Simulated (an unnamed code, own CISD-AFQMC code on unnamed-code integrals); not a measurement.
Series CXY, Y = H, computed as singlets and as triplets. Gas-phase values, no solvent. One relaxed conformer stands for each flexible species; it need not be the lowest. Strings in code marks are SMILES.

Quantity: adiabatic spin-state energy, in kcal/mol. The DFT solution of `[CH]F`, `[CH]Cl` and `[CH2]` is unstable or spin-contaminated; the geometry comes from it. HF references are unrestricted for open shells and restricted for singlets. The restricted reference of `[CH2]`, `[CH]F` and `[CH]Cl` is unstable towards unrestricted orbitals. AFQMC values (own CISD-AFQMC code on the unnamed code integrals) carry a statistical error of up to ±0.29 kcal/mol (one standard error) and the bias of the phaseless constraint.

Level 1: composite: frozen-core CCSD(T) with HF/cc-pV5Z and the correlation energy extrapolated as X^-3 from cc-pVQZ and cc-pV5Z, plus phaseless AFQMC minus CCSD(T) in cc-pVDZ // PBE0-D3(BJ)/def2-TZVP (unnamed code)
Level 2: frozen-core phaseless AFQMC with a CISD trial state/cc-pVDZ // PBE0-D3(BJ)/def2-TZVP (own CISD-AFQMC code on the unnamed code integrals)
Level 3: frozen-core CCSDT(Q)/6-31g // PBE0-D3(BJ)/def2-TZVP (unnamed code)
Level 4: PBE/cc-pVTZ // PBE0-D3(BJ)/def2-TZVP (unnamed code)

| species | level 1 | level 2 | level 3 | level 4 |
|---|---|---|---|---|
| `[CH]F`: multiplicity 3 minus multiplicity 1 | 14.9 | 13.7 | 3.45 | 9.51 |
| `[CH]Cl`: multiplicity 3 minus multiplicity 1 | 6.41 | 4.73 | -6.03 | 2.27 |
| `[CH2]`: multiplicity 3 minus multiplicity 1 | -9.13 | -11.9 | -23.5 | -16.0 |
